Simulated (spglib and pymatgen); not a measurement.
# Eu2InPd2 in C2/c

Space group C2/c (No. 15); a = 10.2997 Å, b = 5.8842 Å, c = 8.2879 Å, α = γ = 90.00°, β = 104.75°

```json
[
 {"atom": "Eu", "site": "8f", "symmetry": "1", "x": "0.1476", "y": "0.3545", "z": "0.1476"},
 {"atom": "In", "site": "4e", "symmetry": "2", "x": "0.0000", "y": "0.1492", "z": "0.7500"},
 {"atom": "Pd", "site": "8f", "symmetry": "1", "x": "0.1352", "y": "0.1368", "z": "0.5028"}
]
```

### Question
List all atoms of the conventional cell.

### Answer
20 atoms, in fractional coordinates:

| atom | x | y | z |
|---|---|---|---|
| Eu | 0.1476 | 0.3545 | 0.1476 |
| Eu | 0.1476 | 0.6455 | 0.6476 |
| Eu | 0.3524 | 0.1455 | 0.8524 |
| Eu | 0.3524 | 0.8545 | 0.3524 |
| Eu | 0.6476 | 0.1455 | 0.6476 |
| Eu | 0.6476 | 0.8545 | 0.1476 |
| Eu | 0.8524 | 0.3545 | 0.3524 |
| Eu | 0.8524 | 0.6455 | 0.8524 |
| In | 0.0000 | 0.1492 | 0.7500 |
| In | 0.0000 | 0.8508 | 0.2500 |
| In | 0.5000 | 0.3508 | 0.2500 |
| In | 0.5000 | 0.6492 | 0.7500 |
| Pd | 0.1352 | 0.1368 | 0.5028 |
| Pd | 0.1352 | 0.8632 | 0.0028 |
| Pd | 0.3648 | 0.3632 | 0.4972 |
| Pd | 0.3648 | 0.6368 | 0.9972 |
| Pd | 0.6352 | 0.3632 | 0.0028 |
| Pd | 0.6352 | 0.6368 | 0.5028 |
| Pd | 0.8648 | 0.1368 | 0.9972 |
| Pd | 0.8648 | 0.8632 | 0.4972 |

Structure: Materials Project mp-1095160, relaxed with DFT. Analysis: spglib and pymatgen, 0.01 Å.
